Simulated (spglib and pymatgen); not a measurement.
Space group R-3m, hexagonal axes (No. 166); a = b = 4.1297 Å, c = 23.2009 Å, α = β = 90.00°, γ = 120.00°

| atom | site | symmetry | x | y | z |
|---|---|---|---|---|---|
| Er | 3a | -3m | 0.0000 | 0.0000 | 0.0000 |
| Tl | 3b | -3m | 0.0000 | 0.0000 | 0.5000 |
| Se | 6c | 3m | 0.0000 | 0.0000 | 0.2661 |

Question: With the formal charges Er +3, Tl +1, Se -2, give the electrostatic site potentials and the Ewald energy per formula unit.

Answer: Ewald energy -74.60 eV per ErTlSe2 (-7197 kJ/mol). Potentials: Er (3a) -23.06 V, Tl (3b) -9.94 V, Se (6c) 17.52 V (zero of potential: the cell average). This is the point-charge term alone, without repulsion, polarisation or covalency.

The structure is the DFT-relaxed one (GGA, GGA+U or r2SCAN) of Materials Project entry mp-570117. Worked out with spglib and pymatgen to 0.01 Å.
